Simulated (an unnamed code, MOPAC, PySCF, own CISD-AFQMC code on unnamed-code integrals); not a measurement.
Constitutional and geometric isomers with formula CHNO. Gas-phase values, no solvent. Strings in code marks are SMILES.

Quantity: electronic energy of isomers of CHNO relative to `N=C=O`, in kcal/mol. AFQMC values (own CISD-AFQMC code on the unnamed code integrals) carry a statistical error of up to ±0.35 kcal/mol (one standard error) and the bias of the phaseless constraint. Semi-empirical values (MOPAC) are differences of heats of formation.

Level 1: composite: frozen-core CCSD(T) with HF/cc-pVQZ and the correlation energy extrapolated as X^-3 from cc-pVTZ and cc-pVQZ, plus phaseless AFQMC minus CCSD(T) in cc-pVDZ // PBE0-D3(BJ)/def2-TZVP (unnamed code)
Level 2: PBE-D3(BJ)/def2-TZVP // PBE0-D3(BJ)/def2-TZVP (PySCF)
Level 3: HF/STO-3G // PBE0-D3(BJ)/def2-TZVP (PySCF)
Level 4: PM7 // PBE0-D3(BJ)/def2-TZVP (MOPAC)

```json
[
 {"species": "`N#CO`", "level 1": "24.5", "level 2": "30.8", "level 3": "-5.11", "level 4": "19.9"}
]
```
